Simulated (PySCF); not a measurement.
Gas-phase reaction: Sn(CH3)4 + C4H6 (butadiene) + 2 C2HF = SnF2 + 4 C3H5 (allyl)

Computed with PySCF and rigid-rotor harmonic-oscillator thermochemistry at 1 bar. † marks an energy on the PBE0/def2-TZVP geometry and frequencies. CCSD(T) freezes the core. Open shells (unrestricted): C3H5 (allyl) (multiplicity 2); the rest are closed-shell singlets. B3LYP is the form with VWN-RPA correlation. Sn: scalar-relativistic def2 core potential, no spin-orbit coupling. CCSD(T) isn't extrapolated to the basis-set limit. Warning, spin contamination: C3H5 (allyl) (CCSD(T)/def2-SVP†).

CCSD(T)/def2-SVP† gives ΔH°(298 K) = -156 kJ.

Q: What do M06-2X/def2-TZVP†, ωB97X-V/def2-TZVP†, B3LYP/def2-TZVP† give?

A: M06-2X/def2-TZVP†: -132 kJ; ωB97X-V/def2-TZVP†: -177 kJ; B3LYP/def2-TZVP†: -254 kJ. For scale, ΔH°(298 K) is -156 kJ at this level, -160 kJ at ωB97M-V/def2-TZVP†, and runs from -463 to -3 kJ over the 16 levels computed.
